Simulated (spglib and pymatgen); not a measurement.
Sr2NdBiO6: monoclinic, a = 6.0221 Å, b = 6.1970 Å, c = 10.4881 Å, α = 90.00°, β = 124.76°, γ = 90.00°.

Question: Compute d for (2 -2 1) and (1 -2 1) and their interplanar angle.

Answer: d(2 -2 1) = 1.729 Å, d(1 -2 1) = 2.324 Å, angle between normals 15.9°; both lie in the zone [0 -1 -2].

Question: Give the spacings of the planes (-1 1 3) and (-1 3 0) and the angle between them.

Answer: d(-1 1 3) = 3.045 Å, d(-1 3 0) = 1.906 Å, angle between normals 62.8°; both lie in the zone [-9 -3 -2].

Question: Give the spacings of the planes (103) and (2 -1 0) and the angle between them.

Answer: d(103) = 2.032 Å, d(2 -1 0) = 2.298 Å, angle between normals 40.9°; both lie in the zone [3 6 -1].

The structure is the DFT-relaxed one (GGA, GGA+U or r2SCAN) of Materials Project entry mp-23093. Analysis: spglib and pymatgen, 0.01 Å.
